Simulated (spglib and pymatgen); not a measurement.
Space group Cmcm (No. 63); a = 6.074 Å, b = 13.382 Å, c = 4.863 Å, α = 90.00°, β = 90.00°, γ = 90.00°

| atom | site | symmetry | x | y | z |
|---|---|---|---|---|---|
| Rb | 4c | m2m | 0.0000 | 0.3439 | 0.2500 |
| P | 4c | m2m | 0.0000 | 0.0776 | 0.2500 |
| O | 8g | ..m | 0.2133 | 0.1344 | 0.2500 |
| O | 4a | 2/m.. | 0.0000 | 0.0000 | 0.0000 |

Q: Do the factor-group analysis of the Γ-point phonons.

A: Point group mmm, 10 atoms in the primitive cell, 30 modes. Γ = 4Ag + 4B1g + B2g + 3B3g + 2Au + 5B1u + 6B2u + 5B3u. Acoustic: B1u + B2u + B3u. IR active: 4B1u + 5B2u + 4B3u. Raman active: 4Ag + 4B1g + B2g + 3B3g. Silent: 2Au. (Labels as in phonopy's character tables, standard setting.)

Coordinates from mp-548658 of the Materials Project (computed, not measured). By spglib and pymatgen, symprec 0.01 Å.
